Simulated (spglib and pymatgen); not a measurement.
Simulated powder pattern, Fe Kα, λ = 1.93735 Å (kinematic, ideal powder, no thermal factors, no anomalous dispersion; the 14 strongest lines at most, above 1 %, up to 2θ = 90°):

```json
[
 {"2θ (°)": "30.29", "I/Imax (%)": "25"},
 {"2θ (°)": "30.60", "I/Imax (%)": "46"},
 {"2θ (°)": "34.55", "I/Imax (%)": "23"},
 {"2θ (°)": "37.11", "I/Imax (%)": "20"},
 {"2θ (°)": "38.31", "I/Imax (%)": "17"},
 {"2θ (°)": "40.01", "I/Imax (%)": "39"},
 {"2θ (°)": "42.90", "I/Imax (%)": "100"},
 {"2θ (°)": "43.53", "I/Imax (%)": "34"},
 {"2θ (°)": "44.59", "I/Imax (%)": "31"},
 {"2θ (°)": "54.40", "I/Imax (%)": "64"},
 {"2θ (°)": "59.11", "I/Imax (%)": "13"},
 {"2θ (°)": "63.71", "I/Imax (%)": "18"},
 {"2θ (°)": "70.88", "I/Imax (%)": "25"},
 {"2θ (°)": "72.43", "I/Imax (%)": "21"}
]
```

Problem. To which candidate does the pattern belong?
A) EuSi2Ni9, I4₁/amd, origin choice 1 (No. 141), a = b = 9.8015 Å, c = 6.2031 Å, α = β = γ = 90.00°
B) Eu2Si5Pt3, Ibam (No. 72), a = 10.1807 Å, b = 11.8075 Å, c = 6.0883 Å, α = β = γ = 90.00°
C) Nd(SiPt)2, I4/mmm (No. 139), a = b = 4.2515 Å, c = 9.9866 Å, α = β = γ = 90.00°
D) Eu5Si3H, I4/mcm (No. 140), a = b = 7.7317 Å, c = 14.4459 Å, α = β = γ = 90.00°

Solution. B, Eu2Si5Pt3, Ibam (No. 72), a = 10.1807 Å, b = 11.8075 Å, c = 6.0883 Å, α = β = γ = 90.00°

Other candidates: Eu5Si3H, DFT-relaxed, Materials Project mp-1182046; EuSi2Ni9, DFT-relaxed, Materials Project mp-1190872; Nd(SiPt)2, DFT-relaxed, Materials Project mp-20950.

Coordinates from mp-1105156 of the Materials Project (computed, not measured). Worked out with spglib and pymatgen to 0.01 Å.
